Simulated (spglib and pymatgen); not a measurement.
Space group C2/m (No. 12); a = 20.6036 Å, b = 4.0220 Å, c = 15.3839 Å, α = γ = 90.00°, β = 123.75°

| atom | site | symmetry | x | y | z |
|---|---|---|---|---|---|
| Lu | 4i | m | 0.1201 | 0.0000 | 0.3332 |
| Lu | 4i | m | 0.2704 | 0.5000 | 0.1752 |
| Ga | 4i | m | 0.0410 | 0.5000 | 0.3686 |
| Ga | 4i | m | 0.2020 | 0.0000 | 0.0041 |
| Ga | 4i | m | 0.2981 | 0.0000 | 0.4976 |
| Ga | 4i | m | 0.1163 | 0.0000 | 0.5515 |
| Ga | 4i | m | 0.3844 | 0.0000 | 0.2973 |
| Ga | 4i | m | 0.2478 | 0.0000 | 0.2936 |
| Ga | 4i | m | 0.3976 | 0.0000 | 0.0026 |
| Ga | 4i | m | 0.0064 | 0.0000 | 0.0910 |
| Ga | 4i | m | 0.0647 | 0.0000 | 0.7957 |
| Ga | 2d | 2/m | 0.0000 | 0.5000 | 0.5000 |
| Ga | 4i | m | 0.1278 | 0.5000 | 0.1970 |
| Ni | 4i | m | 0.0025 | 0.5000 | 0.1863 |
| Ni | 4i | m | 0.1342 | 0.0000 | 0.1054 |
| Ni | 4i | m | 0.2499 | 0.0000 | 0.6146 |
| Ni | 4i | m | 0.3471 | 0.0000 | 0.1147 |
| Ni | 4i | m | 0.0246 | 0.0000 | 0.6080 |

Question: Compute the powder pattern for neutron radiation (λ = 1.5401 Å).

Answer: Simulated powder pattern, neutron, λ = 1.5401 Å (kinematic, ideal powder, no thermal factors, coherent scattering alone; the 30 strongest lines at most, above 1 %, up to 2θ = 90°):

```tsv
2θ (°)	d (Å)	I/Imax (%)	hkl
37.36	2.404	36	(-5 1 5)
37.84	2.375	15	(-7 1 3)
37.97	2.367	51	(511)
38.38	2.343	30	(-7 1 2)
38.50	2.336	51	(114)
38.64	2.328	28	(-7 1 4)
42.15	2.141	24	(800)
43.91	2.060	18	(-10 0 4)
45.03	2.011	100	(020)
45.75	1.981	54	(-1 1 6)
47.08	1.928	36	(-5 1 7)
47.26	1.921	20	(-9 1 2)
47.92	1.896	41	(513)
48.46	1.876	45	(-9 1 6)
63.38	1.466	24	(820)
64.71	1.439	19	(-10 2 4)
66.72	1.400	15	(-14 0 3)
74.03	1.279	16	(0 0 10)+(-15 1 8)
74.11	1.278	16	(-10 0 12)
74.25	1.276	16	(-4 2 9)
74.52	1.272	25	(914)
75.99	1.251	28	(-15 1 9)
77.12	1.235	21	(-15 1 3)
78.36	1.219	16	(531)
78.69	1.215	17	(134)
83.61	1.155	27	(-1 3 6)+(-17 1 6)
84.14	1.149	23	(-14 2 3)+(608)
84.58	1.144	16	(-5 3 7)
85.20	1.138	18	(533)
85.60	1.133	20	(-9 3 6)
```

The structure is the DFT-relaxed one (GGA, GGA+U or r2SCAN) of Materials Project entry mp-1197016. (spglib and pymatgen; tolerance 0.01 Å.)
